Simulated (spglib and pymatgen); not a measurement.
## ErZn₂ in Imma

Space group Imma (No. 74); a = 4.4060 Å, b = 6.9451 Å, c = 7.4809 Å, α = β = γ = 90.00°

```csv
atom,site,symmetry,x,y,z
Er,4e,mm2,0.0000,0.2500,0.5300
Zn,8h,m..,0.0000,0.0442,0.1660
```

All Er atoms are moved by 0.15 Å along [010], the rest is kept.

Q: What space group results, and how do the sites split?

A: Orthorhombic, point group mm2 (order 4, from 8), Pearson symbol oI12. (No energy is implied.) Sites in one of the equivalent settings:

Space group Ima2 (No. 46); a = 4.4060 Å, b = 7.4809 Å, c = 6.9451 Å, α = 90.00°, β = 90.00°, γ = 90.00°

| atom | site | symmetry | x | y | z |
|---|---|---|---|---|---|
| Er | 4b | m.. | 0.2500 | 0.7200 | 0.4784 |
| Zn | 4b | m.. | 0.2500 | 0.4160 | 0.2058 |
| Zn | 4b | m.. | 0.2500 | 0.0840 | 0.2942 |

The structure is the DFT-relaxed one (GGA, GGA+U or r2SCAN) of Materials Project entry mp-1025096. Analysis: spglib and pymatgen, 0.01 Å.
